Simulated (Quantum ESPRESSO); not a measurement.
# Complex bands of LiBeF3 (cubic perovskite type) under compression and tension, part 3 of 4

Wanted: energy, gap and decay constants of LiBeF3 (cubic perovskite type) over a range of lattice constants.

Quantum ESPRESSO 7.5; plane-wave DFT, PBE, GBRV ultrasoft pseudopotentials.

So far: Set-up; Ground state, a = 3.357 Å; Complex bands with pwcond.x, a = 3.357 Å; SCF with pw.x, a = 3.464 Å.

The structure was built from a prototype and need not be the compound's stable phase.

### Step 5. Complex bands with pwcond.x, a = 3.464 Å

Level of this step: complex band structure by pwcond; plane-wave DFT, PBE, GBRV ultrasoft pseudopotentials (Quantum ESPRESSO).

Contents of a1.cbs.in:

```
&inputcond
  outdir = './out'
  prefixl = 'a1.scf'
  band_file = 'a1.cbs'
  ikind = 0
  ewind = 4.0
  epsproj = 1e-05
  nz1 = 7
  energy0 = 9.45
  denergy = -0.35
/
3
  0.00000000 0.00000000 1.00000000
  0.50000000 0.00000000 1.00000000
  0.50000000 0.50000000 1.00000000
31
```

The run is started by

```sh
> OMP_NUM_THREADS=1 mpirun -n 2 pwcond.x -in a1.cbs.in > a1.cbs.out
```

Log:

```text
[banner, memory and clock lines left out]
Program PWCOND v.7.5 starts
[citation notice left out]

[...]
./out/a1.scf.save/

     IMPORTANT: XC functional enforced from input :
     Exchange-correlation= PBE
                           (   1   4   3   4   0   0   0)
     Any further DFT definition will be discarded
     Please, verify this is what you really want

     Reading collected, re-writing distributed wavefunctions

===== INPUT FILE containing the left lead =====

     GEOMETRY:

     lattice parameter (alat)  =       6.5460  a.u.
[...]
Right moving states:
   k1(2pi/a)   k2(2pi/a)   E-Ef (eV)
   0.2176270  -0.0000000  -0.7000000
   0.2176270  -0.0000000  -0.7000000
 Left moving states:
   k1(2pi/a)   k2(2pi/a)   E-Ef (eV)
  -0.2176270  -0.0000000  -0.7000000
  -0.2176270  -0.0000000  -0.7000000

---  E-Ef =   -1.0500000  k =    0.5000000   0.5000000
---  ie =         31  ik =          3
 Nchannels of the left tip =            2
 Right moving states:
   k1(2pi/a)   k2(2pi/a)   E-Ef (eV)
   0.1465986  -0.0000000  -1.0500000
   0.1465986  -0.0000000  -1.0500000
 Left moving states:
   k1(2pi/a)   k2(2pi/a)   E-Ef (eV)
  -0.1465986  -0.0000000  -1.0500000
  -0.1465986  -0.0000000  -1.0500000

[...]
```

It took 57 s on 2 MPI ranks of Intel Xeon Platinum 8259CL at 2.50GHz (Skylake/Cascade Lake), shared host; peak memory 0.14 GiB.

Read from the output:

| Item | Value |
| --- | --- |
| peak of the smallest κ at the zone centre | 0.635 Å⁻¹ |
| energy of the peak at the zone centre | 3.15 eV |

K across = (0, 0) in the cell's reciprocal vectors; values within 0.0025 1/Å of each other count once, columns are sorted by size at each energy, a dash where no further value was kept. The Im kz of the slowest decaying states by energy, zero at the highest filled level of the SCF mesh:

| energy (eV) | decay 1 (Å⁻¹) | decay 2 (Å⁻¹) | decay 3 (Å⁻¹) |
| --- | --- | --- | --- |
| -1.05 | 0.153 | 0.164 | 0.638 |
| -0.70 | 0.147 | 0.252 | 0.497 |
| 0.00 | 0.402 | 0.575 | 0.713 |
| 0.35 | 0.466 | 0.656 | 0.772 |
| 1.05 | 0.55 | 0.776 | 0.851 |
| 1.40 | 0.579 | 0.822 | 0.878 |
| 2.10 | 0.616 | 0.899 | 0.919 |
| 2.45 | 0.626 | 0.932 | 1.38 |
| 2.80 | 0.633 | 0.945 | 0.962 |
| 3.50 | 0.633 | 0.961 | 1.01 |
| 3.85 | 0.627 | 0.966 | 1.04 |
| 4.55 | 0.605 | 0.972 | 1.08 |
| 4.90 | 0.588 | 0.972 | 1.10 |
| 5.60 | 0.539 | 0.97 | 1.14 |
| 5.95 | 0.506 | 0.966 | 1.15 |
| 6.30 | 0.465 | 0.962 | 1.17 |
| 7.00 | 0.347 | 0.951 | 1.21 |
| 7.35 | 0.253 | 0.943 | 1.2 |
| 8.05 | 0.926 | 1.14 | 1.26 |
| 8.40 | 0.916 | 1.11 | 1.24 |
| 9.10 | 0.892 | 1.06 | 1.19 |
| 9.45 | 0.879 | 1.03 | 1.16 |

### Step 6. Ground state, a = 3.571 Å

Contents of a2.scf.in:

```
&control
  prefix = 'a2.scf'
  outdir = './out'
  pseudo_dir = './pseudo'
  calculation = 'scf'
  tprnfor = .true.
/
&system
  ibrav = 0
  nat = 5
  ntyp = 3
  ecutwfc = 40
  ecutrho = 200
  occupations = 'fixed'
  nbnd = 18
/
&electrons
  conv_thr = 1e-09
  mixing_beta = 0.6
  electron_maxstep = 120
/
ATOMIC_SPECIES
  Li  6.9400  li_pbe_v1.4.uspp.F.UPF
  F   18.9984  f_pbe_v1.4.uspp.F.UPF
  Be  9.0122  be_pbe_v1.4.uspp.F.UPF
CELL_PARAMETERS angstrom
  3.57100000000000 0.00000000000000 0.00000000000000
  0.00000000000000 3.57100000000000 0.00000000000000
  0.00000000000000 0.00000000000000 3.57100000000000
ATOMIC_POSITIONS crystal
  Li  0.000000000000 0.000000000000 0.000000000000
  F   0.500000000000 0.500000000000 0.000000000000
  Be  0.500000000000 0.500000000000 0.500000000000
  F   0.500000000000 0.000000000000 0.500000000000
  F   0.000000000000 0.500000000000 0.500000000000
K_POINTS automatic
  8 8 8 0 0 0
```

The run is started by

```sh
> OMP_NUM_THREADS=1 mpirun -n 2 pw.x -nk 2 -in a2.scf.in > a2.scf.out
```

Log:

```text
[banner, memory and clock lines left out]
Program PWSCF v.7.5 starts
[...]
Message from routine setup:
[...]
number of electrons       =        28.00
     number of Kohn-Sham states=           18
     kinetic-energy cutoff     =      40.0000  Ry
     charge density cutoff     =     200.0000  Ry
[...]
number of k points=    35
[...]
Dense  grid:    14771 G-vectors     FFT dimensions: (  32,  32,  32)
[...]
Starting wfcs are   22 randomized atomic wfcs
[...]
estimated scf accuracy    <       0.11850499 Ry
[...]
estimated scf accuracy    <       0.03490079 Ry
[...]
estimated scf accuracy    <       0.00144236 Ry
[...]
estimated scf accuracy    <       0.00009141 Ry
[...]
estimated scf accuracy    <       0.00000118 Ry
[...]
estimated scf accuracy    <       0.00000014 Ry
[...]
estimated scf accuracy    <          4.3E-09 Ry
[...]
estimated scf accuracy    <          2.4E-09 Ry
[...]
highest occupied, lowest unoccupied level (ev):     1.7093    8.8166
!    total energy              =    -189.13638182 Ry
     estimated scf accuracy    <          7.3E-11 Ry
[...]
one-electron contribution =     -95.72654282 Ry
     hartree contribution      =      57.13869981 Ry
     xc contribution           =     -36.73508699 Ry
     ewald contribution        =    -113.81345182 Ry
     convergence has been achieved in   9 iterations
[...]
Total force =     0.000000     Total SCF correction =     0.000000
[...]
```

The job ended after 8.8 s (2 MPI ranks; peak memory 0.16 GiB).

Read from the output:

| Property | Result |
| --- | --- |
| free energy | -2573.3316 eV |
| valence top, on the run's zero | 1.709 eV |
| conduction bottom, on the run's zero | 8.817 eV |
| gap by band count | 7.107 eV |

The run needed 9 iterations to bring the estimated error under 1e-09 Ry.

### Step 7. Complex band structure, a = 3.571 Å

a2.cbs.in is the input of step 5 with these lines changed:

```diff
@@ -2,4 +2,4 @@
   outdir = './out'
-  prefixl = 'a1.scf'
-  band_file = 'a1.cbs'
+  prefixl = 'a2.scf'
+  band_file = 'a2.cbs'
   ikind = 0
```

The run is started by

```sh
> OMP_NUM_THREADS=1 mpirun -n 2 pwcond.x -in a2.cbs.in > a2.cbs.out
```

Log:

```text
[banner, memory and clock lines left out]
Program PWCOND v.7.5 starts
[citation notice left out]

[...]
./out/a2.scf.save/

     IMPORTANT: XC functional enforced from input :
     Exchange-correlation= PBE
                           (   1   4   3   4   0   0   0)
     Any further DFT definition will be discarded
     Please, verify this is what you really want

     Reading collected, re-writing distributed wavefunctions

===== INPUT FILE containing the left lead =====

     GEOMETRY:

     lattice parameter (alat)  =       6.7482  a.u.
[...]
Right moving states:
   k1(2pi/a)   k2(2pi/a)   E-Ef (eV)
   0.1965156  -0.0000000  -0.7000000
   0.1965156  -0.0000000  -0.7000000
 Left moving states:
   k1(2pi/a)   k2(2pi/a)   E-Ef (eV)
  -0.1965156  -0.0000000  -0.7000000
  -0.1965156  -0.0000000  -0.7000000

---  E-Ef =   -1.0500000  k =    0.5000000   0.5000000
---  ie =         31  ik =          3
 Nchannels of the left tip =            2
 Right moving states:
   k1(2pi/a)   k2(2pi/a)   E-Ef (eV)
   0.1180709  -0.0000000  -1.0500000
   0.1180709  -0.0000000  -1.0500000
 Left moving states:
   k1(2pi/a)   k2(2pi/a)   E-Ef (eV)
  -0.1180709  -0.0000000  -1.0500000
  -0.1180709  -0.0000000  -1.0500000

[...]
```

Elapsed: 57 s, on 2 MPI ranks; peak memory 0.14 GiB; 1.9 min of CPU time.

This step gave:

| Quantity | Value |
| --- | --- |
| peak of the smallest κ at the zone centre | 0.605 Å⁻¹ |
| energy of the peak at the zone centre | 2.8 eV |

K across = (0, 0) in the cell's reciprocal vectors; values within 0.0025 1/Å of each other count once, columns are sorted by size at each energy, a dash where no further value was kept. Im kz of the slowest decaying states against energy, zero at the highest filled level of the SCF mesh:

| energy (eV) | decay 1 (Å⁻¹) | decay 2 (Å⁻¹) | decay 3 (Å⁻¹) |
| --- | --- | --- | --- |
| -1.05 | 0.849 | 1.39 | 1.77 |
| -0.70 | 0.062 | 0.097 | 0.433 |
| -0.35 | 0.284 | 0.441 | 0.606 |
| 0.00 | 0.382 | 0.568 | 0.703 |
| 0.35 | 0.448 | 0.657 | 0.769 |
| 0.70 | 0.497 | 0.728 | 0.816 |
| 1.05 | 0.533 | 0.785 | 0.853 |
| 1.40 | 0.56 | 0.835 | 0.882 |
| 1.75 | 0.58 | 0.878 | 0.905 |
| 2.10 | 0.594 | 0.916 | 0.923 |
| 2.45 | 0.602 | 0.938 | 0.95 |
| 2.80 | 0.605 | 0.949 | 0.981 |
| 3.15 | 0.605 | 0.958 | 1.01 |
| 3.50 | 0.599 | 0.965 | 1.04 |
| 3.85 | 0.59 | 0.97 | 1.06 |
| 4.55 | 0.557 | 0.974 | 1.11 |
| 4.90 | 0.533 | 0.974 | 1.13 |
| 5.25 | 0.503 | 0.972 | 1.15 |
| 5.60 | 0.466 | 0.97 | 1.17 |
| 5.95 | 0.419 | 0.966 | 1.19 |
| 6.30 | 0.36 | 0.961 | 1.22 |
| 6.65 | 0.278 | 0.955 | 1.24 |
| 7.00 | 0.138 | 0.948 | 1.23 |
| 7.35 | 0.94 | 1.21 | 1.28 |
| 7.70 | 0.931 | 1.18 | 1.22 |
| 8.05 | 0.92 | 1.15 | 1.16 |
| 8.40 | 0.909 | 1.09 | 1.13 |
| 8.75 | 0.897 | 1.03 | 1.10 |
| 9.10 | 0.884 | 0.965 | 1.08 |
| 9.45 | 0.869 | 0.899 | 1.06 |

K across = (1/2, 0) in the cell's reciprocal vectors; values within 0.0025 1/Å of each other count once, columns are sorted by size at each energy, a dash where no further value was kept. Im kz of the slowest decaying states against energy, zero at the highest filled level of the SCF mesh:

| energy (eV) | decay 1 (Å⁻¹) | decay 2 (Å⁻¹) | decay 3 (Å⁻¹) |
| --- | --- | --- | --- |
| -1.05 | 0.378 | 0.825 | 1.49 |
| -0.70 | 0.18 | 0.185 | 0.486 |
| 0.00 | 0.071 | 0.533 | 0.567 |
| 0.35 | 0.386 | 0.601 | 0.645 |
| 1.05 | 0.637 | 0.684 | 0.709 |
| 1.40 | 0.711 | 0.722 | 0.733 |
| 2.10 | 0.745 | 0.773 | 0.852 |
| 2.45 | 0.755 | 0.788 | 0.902 |
| 2.80 | 0.762 | 0.802 | 0.944 |
| 3.50 | 0.765 | 0.823 | 1.01 |
| 3.85 | 0.763 | 0.831 | 1.03 |
| 4.55 | 0.751 | 0.843 | 1.06 |
| 4.90 | 0.741 | 0.847 | 1.07 |
| 5.60 | 0.714 | 0.852 | 1.07 |
| 5.95 | 0.697 | 0.852 | 1.07 |
| 6.30 | 0.677 | 0.852 | 1.06 |
| 7.00 | 0.626 | 0.849 | 1.04 |
| 7.35 | 0.594 | 0.846 | 1.02 |
| 8.05 | 0.513 | 0.837 | 0.955 |
| 8.40 | 0.46 | 0.832 | 0.915 |
| 9.10 | 0.298 | 0.815 | 0.82 |
| 9.45 | 0.124 | 0.747 | 0.813 |

K across = (1/2, 1/2) in the cell's reciprocal vectors; values within 0.0025 1/Å of each other count once, columns are sorted by size at each energy, a dash where no further value was kept. Table of Im kz of the slowest decaying states by energy, zero at the highest filled level of the SCF mesh:

| energy (eV) | decay 1 (Å⁻¹) | decay 2 (Å⁻¹) | decay 3 (Å⁻¹) |
| --- | --- | --- | --- |
| -1.05 | 0.144 | 0.983 | 1.62 |
| -0.70 | 0.274 | 1.33 | 1.50 |
| -0.35 | 0.352 | 1.29 | 1.47 |
| 0.00 | 0.409 | 1.55 | 1.62 |
| 0.35 | 0.353 | 0.454 | 1.26 |
| 0.70 | 0.491 | 1.44 | 1.49 |
| 1.05 | 0.522 | 0.59 | 1.45 |
| 1.40 | 0.548 | 0.668 | 1.42 |
| 1.75 | 0.57 | 0.733 | 1.39 |
| 2.10 | 0.588 | 0.787 | 1.35 |
| 2.45 | 0.604 | 0.833 | 1.32 |
| 2.80 | 0.617 | 0.871 | 1.29 |
| 3.15 | 0.627 | 0.904 | 1.26 |
| 3.50 | 0.635 | 0.93 | 1.23 |
| 3.85 | 0.642 | 0.951 | 1.21 |
| 4.20 | 0.646 | 0.968 | 1.18 |
| 4.55 | 0.649 | 0.981 | 1.15 |
| 4.90 | 0.649 | 0.99 | 1.13 |
| 5.25 | 0.649 | 0.996 | 1.1 |
| 5.60 | 0.646 | 0.998 | 1.07 |
| 5.95 | 0.642 | 0.998 | 1.05 |
| 6.30 | 0.636 | 0.995 | 1.02 |
| 6.65 | 0.629 | 0.989 | 0.993 |
| 7.00 | 0.62 | 0.963 | 0.981 |
| 7.35 | 0.609 | 0.933 | 0.971 |
| 7.70 | 0.596 | 0.9 | 0.958 |
| 8.05 | 0.581 | 0.864 | 0.943 |
| 8.40 | 0.564 | 0.826 | 0.904 |
| 8.75 | 0.544 | 0.783 | 0.856 |
| 9.10 | 0.522 | 0.735 | 0.805 |
| 9.45 | 0.496 | 0.68 | 0.748 |

### Step 8. Ground state, a = 3.678 Å

a3.scf.in is the input of step 6 with these lines changed:

```diff
@@ -1,3 +1,3 @@
 &control
-  prefix = 'a2.scf'
+  prefix = 'a3.scf'
   outdir = './out'
@@ -26,5 +26,5 @@
 CELL_PARAMETERS angstrom
-  3.57100000000000 0.00000000000000 0.00000000000000
-  0.00000000000000 3.57100000000000 0.00000000000000
-  0.00000000000000 0.00000000000000 3.57100000000000
+  3.67800000000000 0.00000000000000 0.00000000000000
+  0.00000000000000 3.67800000000000 0.00000000000000
+  0.00000000000000 0.00000000000000 3.67800000000000
 ATOMIC_POSITIONS crystal
```

The run is started by

```sh
> OMP_NUM_THREADS=1 mpirun -n 2 pw.x -nk 2 -in a3.scf.in > a3.scf.out
```

Log:

```text
[banner, memory and clock lines left out]
Program PWSCF v.7.5 starts
[...]
Message from routine setup:
[...]
number of electrons       =        28.00
     number of Kohn-Sham states=           18
     kinetic-energy cutoff     =      40.0000  Ry
     charge density cutoff     =     200.0000  Ry
[...]
number of k points=    35
[...]
Dense  grid:    15967 G-vectors     FFT dimensions: (  32,  32,  32)
[...]
Starting wfcs are   22 randomized atomic wfcs
[...]
estimated scf accuracy    <       0.12642046 Ry
[...]
estimated scf accuracy    <       0.04121656 Ry
[...]
estimated scf accuracy    <       0.00167024 Ry
[...]
estimated scf accuracy    <       0.00010785 Ry
[...]
estimated scf accuracy    <       0.00000123 Ry
[...]
estimated scf accuracy    <       0.00000008 Ry
[...]
estimated scf accuracy    <          2.6E-09 Ry
[...]
estimated scf accuracy    <          1.3E-09 Ry
[...]
highest occupied, lowest unoccupied level (ev):     0.9282    7.4737
!    total energy              =    -189.11920434 Ry
     estimated scf accuracy    <          3.0E-11 Ry
[...]
one-electron contribution =    -101.10208445 Ry
     hartree contribution      =      59.09691938 Ry
     xc contribution           =     -36.61163675 Ry
     ewald contribution        =    -110.50240252 Ry
     convergence has been achieved in   9 iterations
[...]
Total force =     0.000000     Total SCF correction =     0.000000
[...]
```

Run time: 8.9 s. Hardware: 2 MPI ranks; peak memory 0.17 GiB.

Read from the output:

| Property | Result |
| --- | --- |
| free energy | -2573.0979 eV |
| valence top, on the run's zero | 0.9282 eV |
| conduction bottom, on the run's zero | 7.474 eV |
| gap by band count | 6.545 eV |

### Step 9. Complex bands with pwcond.x, a = 3.678 Å

a3.cbs.in is the input of step 7 with these lines changed:

```diff
@@ -2,4 +2,4 @@
   outdir = './out'
-  prefixl = 'a2.scf'
-  band_file = 'a2.cbs'
+  prefixl = 'a3.scf'
+  band_file = 'a3.cbs'
   ikind = 0
```

The run is started by

```sh
> OMP_NUM_THREADS=1 mpirun -n 2 pwcond.x -in a3.cbs.in > a3.cbs.out
```

Log:

```text
[banner, memory and clock lines left out]
Program PWCOND v.7.5 starts
[citation notice left out]

[...]
./out/a3.scf.save/

     IMPORTANT: XC functional enforced from input :
     Exchange-correlation= PBE
                           (   1   4   3   4   0   0   0)
     Any further DFT definition will be discarded
     Please, verify this is what you really want

     Reading collected, re-writing distributed wavefunctions

===== INPUT FILE containing the left lead =====

     GEOMETRY:

     lattice parameter (alat)  =       6.9504  a.u.
[...]
Right moving states:
   k1(2pi/a)   k2(2pi/a)   E-Ef (eV)
   0.1737365  -0.0000000  -0.7000000
   0.1737365  -0.0000000  -0.7000000
 Left moving states:
   k1(2pi/a)   k2(2pi/a)   E-Ef (eV)
  -0.1737365  -0.0000000  -0.7000000
  -0.1737365  -0.0000000  -0.7000000

---  E-Ef =   -1.0500000  k =    0.5000000   0.5000000
---  ie =         31  ik =          3
 Nchannels of the left tip =            2
 Right moving states:
   k1(2pi/a)   k2(2pi/a)   E-Ef (eV)
   0.0858942  -0.0000000  -1.0500000
   0.0858942  -0.0000000  -1.0500000
 Left moving states:
   k1(2pi/a)   k2(2pi/a)   E-Ef (eV)
  -0.0858942  -0.0000000  -1.0500000
  -0.0858942  -0.0000000  -1.0500000

[...]
```

The job ended after 82 s (2 MPI ranks; peak memory 0.14 GiB).

Read from the output:

```
peak of the smallest κ at the zone centre : 0.578 Å⁻¹
energy of the peak at the zone centre     : 2.45 eV
peak of the smallest κ at (1/2, 0)        : 0.765 Å⁻¹
```

K across = (0, 0) in the cell's reciprocal vectors; values within 0.0025 1/Å of each other count once, columns are sorted by size at each energy, a dash where no further value was kept. Im kz of the slowest decaying states against energy, zero at the highest filled level of the SCF mesh:

| energy (eV) | decay 1 (Å⁻¹) | decay 2 (Å⁻¹) | decay 3 (Å⁻¹) |
| --- | --- | --- | --- |
| -1.05 | 0.966 | 1.45 | 1.77 |
| -0.70 | 0.252 | 0.346 | 1.46 |
| 0.00 | 0.365 | 0.563 | 0.695 |
| 0.35 | 0.433 | 0.66 | 0.767 |
| 1.05 | 0.517 | 0.796 | 0.856 |
| 1.40 | 0.543 | 0.848 | 0.886 |
| 2.10 | 0.572 | 0.928 | 0.934 |
| 2.45 | 0.578 | 0.942 | 0.97 |
| 2.80 | 0.578 | 0.954 | 1.00 |
| 3.50 | 0.564 | 0.968 | 1.06 |
| 3.85 | 0.549 | 0.973 | 1.09 |
| 4.55 | 0.503 | 0.976 | 1.14 |
| 4.90 | 0.47 | 0.975 | 1.16 |
| 5.60 | 0.377 | 0.969 | 1.21 |
| 5.95 | 0.307 | 0.965 | 1.24 |
| 6.30 | 0.202 | 0.959 | 1.22 |
| 7.00 | 0.944 | 1.12 | 1.24 |
| 7.35 | 0.935 | 1.07 | 1.22 |
| 8.05 | 0.914 | 0.957 | 1.17 |
| 8.40 | 0.899 | 1.15 | 1.19 |
| 9.10 | 0.049 | 0.773 | 0.873 |
| 9.45 | 0.089 | 0.701 | 0.857 |

(Continued in part 4 of 4.)

[Logs are printed without paths, hosts, clocks, repeated set-up lines and the standing remarks that a program may print on its own settings, such as how far it seeks lower states.]

[Hosts, paths, dates, database ids (printed as entryN), source tags and the programs' standing remarks are cut or masked in the printed files.]

[Maps of the electrostatic potential energy from the unnamed code leave out the sawtooth potential of an applied field or a dipole correction, so their vacuum need not be flat; planar profiles and work functions include it.]
